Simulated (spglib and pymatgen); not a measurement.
```
CELL_PARAMETERS angstrom
     10.66410     0.00000     0.00000
      0.00000     3.88129     0.00000
      0.00000     0.00000    10.50308
ATOMIC_POSITIONS crystal
  Tb 0.80801 0.25000 0.99572
  Tb 0.19199 0.75000 0.00428
  Tb 0.69199 0.75000 0.49572
  Tb 0.30801 0.25000 0.50428
  Tb 0.49014 0.25000 0.18689
  Tb 0.50986 0.75000 0.81311
  Tb 0.00986 0.75000 0.68689
  Tb 0.99014 0.25000 0.31311
  S  0.72769 0.25000 0.30396
  S  0.27231 0.75000 0.69604
  S  0.77231 0.75000 0.80396
  S  0.22769 0.25000 0.19604
  S  0.38086 0.25000 0.94464
  S  0.61914 0.75000 0.05536
  S  0.11914 0.75000 0.44464
  S  0.88086 0.25000 0.55536
  S  0.04594 0.25000 0.87329
  S  0.95406 0.75000 0.12671
  S  0.45406 0.75000 0.37329
  S  0.54594 0.25000 0.62671
```

**Question.** Give the reciprocal lattice vectors (with 2π) and the volume of the Brillouin zone.

**Answer.** rows in 1/Å:
```
0.5892  0.0000  0.0000
0.0000  1.6188  0.0000
0.0000  0.0000  0.5982
```

Zone volume 0.5706 Å⁻³.

**Question.** How many irreducible k-points remain of a Γ-centred 4×12×4 mesh, with time reversal?

**Answer.** 63 of 192.

The structure is the DFT-relaxed one (GGA, GGA+U or r2SCAN) of Materials Project entry mp-9323. Worked out with spglib and pymatgen to 0.01 Å.
